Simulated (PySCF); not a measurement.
A structure optimised at B3LYP-D3(BJ)/def2-SVP, used in a PySCF frequency run:

```
N
H 1 1.0185
Si 1 1.7352 2 115.72
N 3 1.7298 1 109.29 2 -49.42
H 4 1.0148 3 120.28 1 149.09
H 4 1.0153 5 111.58 3 -151.85
H 3 1.4960 4 103.56 5 25.59
H 3 1.4966 7 108.00 4 124.85
Ge 1 1.8460 2 114.53 3 174.22
H 9 1.5389 1 107.35 2 163.06
H 9 1.5450 10 110.73 1 118.16
H 9 1.5481 10 109.59 11 119.68
```
Charge 0, spin multiplicity 1.

Problem. Write its SMILES and formula.

Solution. N[SiH2][NH][GeH3], GeH8N2Si

Problem. What are its rotational constants (standard atomic weights)?

Solution. 13.681, 1.2006, 1.1660 GHz
